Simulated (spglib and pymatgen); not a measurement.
Space group P4/mbm (No. 127); a = b = 5.735 Å, c = 4.136 Å, α = β = γ = 90.00°

| atom | site | symmetry | x | y | z |
|---|---|---|---|---|---|
| Sr | 2d | m.mm | 0.0000 | 0.5000 | 0.0000 |
| Hf | 2b | 4/m.. | 0.5000 | 0.5000 | 0.5000 |
| O | 4h | m.2m | 0.2006 | 0.2994 | 0.5000 |
| O | 2a | 4/m.. | 0.0000 | 0.0000 | 0.0000 |

All O atoms are moved by 0.15 Å along [010], the rest is kept.

Q: Give the symmetry of the changed crystal and its independent sites.

A: Orthorhombic, point group mm2 (order 4, from 16), Pearson symbol oP10. Geometry alone; nothing is said of energy. Sites in one of the equivalent settings:

Space group Pmc2₁ (No. 26); a = 4.136 Å, b = c = 5.735 Å, α = β = γ = 90.00°

```json
[
 {"atom": "Sr", "site": "2a", "symmetry": "m..", "x": "0.0000", "y": "0.2500", "z": "0.0000"},
 {"atom": "Hf", "site": "2b", "symmetry": "m..", "x": "0.5000", "y": "0.2500", "z": "0.5000"},
 {"atom": "O", "site": "2b", "symmetry": "m..", "x": "0.5000", "y": "0.4506", "z": "0.2267"},
 {"atom": "O", "site": "2b", "symmetry": "m..", "x": "0.5000", "y": "0.0494", "z": "0.8256"},
 {"atom": "O", "site": "2a", "symmetry": "m..", "x": "0.0000", "y": "0.2500", "z": "0.5262"}
]
```

Structure: Materials Project mp-550908, relaxed with DFT. (spglib and pymatgen; tolerance 0.01 Å.)
